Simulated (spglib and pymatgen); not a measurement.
Film: HoFe2SiC, Cmcm (No. 63), a = 3.7418 Å, b = 10.4146 Å, c = 6.7429 Å, α = β = γ = 90.00°.

Substrate: GaN, P6₃mc (No. 186), a = b = 3.1889 Å, c = 5.1924 Å, α = β = 90.00°, γ = 120.00°; face (100).

Question: Find a small coincidence cell for low-index faces of HoFe2SiC on GaN (100), and its misfit.

Answer: Several could match; the one computed here: lattice matching after Zur and McGill, cells up to 250 Å², about 3 % in length and 1 % in angle, strain as put on the film; geometry alone, chemistry at the interface ignored.

```json
[
 {"film face": "(100)", "film meshes": "none", "substrate meshes": "–", "area (Å²)": "–", "side 1 (Å)": "–", "side 2 (Å)": "–", "angle (°)": "–", "strain 1 (%)": "–", "strain 2 (%)": "–"},
 {"film face": "(010)", "film meshes": "none", "substrate meshes": "–", "area (Å²)": "–", "side 1 (Å)": "–", "side 2 (Å)": "–", "angle (°)": "–", "strain 1 (%)": "–", "strain 2 (%)": "–"},
 {"film face": "(001)", "film meshes": "5", "substrate meshes": "6", "area (Å²)": "99.3", "side 1 (Å)": "10.38", "side 2 (Å)": "10.89", "angle (°)": "61.5", "strain 1 (%)": "-0.3", "strain 2 (%)": "+1.7"},
 {"film face": "(110)", "film meshes": "6", "substrate meshes": "14", "area (Å²)": "231.8", "side 1 (Å)": "13.77", "side 2 (Å)": "16.83", "angle (°)": "89.9", "strain 1 (%)": "+2.1", "strain 2 (%)": "+1.4"}
]
```

GaN: Structure: Materials Project mp-804, relaxed with DFT.

The structure is the DFT-relaxed one (GGA, GGA+U or r2SCAN) of Materials Project entry mp-1207148. By spglib and pymatgen, symprec 0.01 Å.
